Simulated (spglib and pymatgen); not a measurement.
**RbCrCl$_{3}$ in C2**

```cif
data_Cl24Cr8Rb8
_chemical_formula_sum 'Rb8 Cr8 Cl24'
_space_group_name_H-M_alt 'C2'
_space_group_IT_number 5
_space_group_name_Hall 'C 2y'
_cell_length_a 12.46902
_cell_length_b 7.14408
_cell_length_c 12.82196
_cell_angle_alpha 90.000
_cell_angle_beta 92.765
_cell_angle_gamma 90.000
loop_
_atom_site_label
_atom_site_type_symbol
_atom_site_symmetry_multiplicity
_atom_site_Wyckoff_symbol
_atom_site_fract_x
_atom_site_fract_y
_atom_site_fract_z
_atom_site_occupancy
Rb1 Rb 4 c 0.16910 0.48940 0.12000 1
Rb2 Rb 4 c 0.16350 0.45470 0.62290 1
Cr1 Cr 2 a 0.00000 0.00810 0.00000 1
Cr2 Cr 4 c 0.00270 0.97130 0.25030 1
Cr3 Cr 2 b 0.50000 0.44020 0.50000 1
Cl1 Cl 4 c 0.16540 0.98550 0.15830 1
Cl2 Cl 4 c 0.42670 0.26770 0.11100 1
Cl3 Cl 4 c 0.07880 0.23960 0.89340 1
Cl4 Cl 4 c 0.07690 0.17620 0.38940 1
Cl5 Cl 4 c 0.33950 0.45670 0.33930 1
Cl6 Cl 4 c 0.08580 0.70750 0.39810 1
```

Q: Decompose the zone-centre vibrations into irreducible representations and say which are IR or Raman active.

A: Point group 2, 20 atoms in the primitive cell, 60 modes. Γ = 29A + 31B. Acoustic: A + 2B. IR active: 28A + 29B. Raman active: 28A + 29B. Silent: none. (Labels as in phonopy's character tables, standard setting.)

The structure is the DFT-relaxed one (GGA, GGA+U or r2SCAN) of Materials Project entry mp-568864. (spglib and pymatgen; tolerance 0.01 Å.)
